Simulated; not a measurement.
Job for the program: R-r2SCAN/def2-TZVPPD on AsH3 (SMILES [AsH3]) with ghost functions. Files ending in .json are basis or fitting sets from the Basis Set Exchange.

Input for the program:
```yaml
crystal:
  periodic: [false, false, false]
  atoms:
    - {symbol: As, position_ang: [-0.16200513, 0.17629576, -0.31535778]}
    - {symbol: H, position_ang: [-1.20082346, -0.91808891, -0.51505773]}
    - {symbol: H, position_ang: [0.96449427, -0.83068732, -0.13223707]}
    - {symbol: H, position_ang: [0.09795560, 0.29750990, -1.81486621]}
basis:
  gaussian:
    orbitals: def2-TZVPPD.json
    ghost_atoms:
      - {symbol: C, position_ang: [-0.91917140, 1.03794610, 3.47662435]}
      - {symbol: Br, position_ang: [-0.75886046, -0.90276770, 3.26577355]}
      - {symbol: H, position_ang: [-0.75404785, 1.48079990, 2.50045832]}
      - {symbol: H, position_ang: [-0.16466306, 1.35249315, 4.18897262]}
      - {symbol: H, position_ang: [-1.91822139, 1.24513920, 3.84356078]}
hamiltonian:
  xc: {name: r2SCAN}
scf: {lower_state_search: off}
```

Program output:

```
Functional definition: r2SCAN
[...]
these checks for a lower state are left out or cut short: stability, starts, cluster_reference, orbital_swaps, neighbouring_geometries, increment
integrals: 0.20 GiB planned
1310 factors; their error is unknown
mean field: 1.23 GiB planned
mean field evaluation 1: about -60889.2111 eV, gradient 1.3e1 eV
mean field evaluation 2: about -60889.4641 eV, gradient 8.0e0 eV
mean field evaluation 4: about -60889.5787 eV, gradient 5.2e-1 eV
mean field evaluation 8: about -60889.5711 eV, gradient 3.1e-3 eV
mean field -60889.57106619 eV, -2237.6504642487 hartree, gradient 4.5e-6 eV, S^2 0.000000; 0 other end points of the search recorded, 0 dependent functions left out
reference -60889.57108084 eV, -2237.6504647874 hartree; 18, 18 occupied and 232, 232 virtual orbitals, 1310 factors
Total energy: -60889.57108084 eV, -2237.6504647874 hartree
Checks for a lower state left out: stability, starts, cluster_reference, orbital_swaps, neighbouring_geometries, increment
```

The run converged.

Cost: very roughly 7 core-seconds.
